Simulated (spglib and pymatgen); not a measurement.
Ba₂In in Pnma

Space group Pnma (No. 62); a = 8.1585 Å, b = 5.9577 Å, c = 11.0658 Å, α = β = γ = 90.00°

| atom | site | symmetry | x | y | z |
|---|---|---|---|---|---|
| Ba | 4c | .m. | 0.0225 | 0.2500 | 0.6921 |
| Ba | 4c | .m. | 0.1759 | 0.2500 | 0.0747 |
| In | 4c | .m. | 0.2297 | 0.2500 | 0.3949 |

Problem. Describe the stacking of atomic layers parallel to (010) and the surface mesh of an ideal cut.

Solution. Surface mesh 8.158 Å × 11.066 Å, angle 90.0°, area 90.28 Å². The stacking repeats (up to a lateral shift) every 5.958 Å. Layers (atoms within 0.1 Å grouped), per mesh:

```csv
layer,height (Å),atoms,gap to next (Å)
1,0.00,Ba4 In2,2.98
2,2.98,Ba4 In2,2.98
```

Coordinates from mp-1102396 of the Materials Project (computed, not measured). (spglib and pymatgen; tolerance 0.01 Å.)
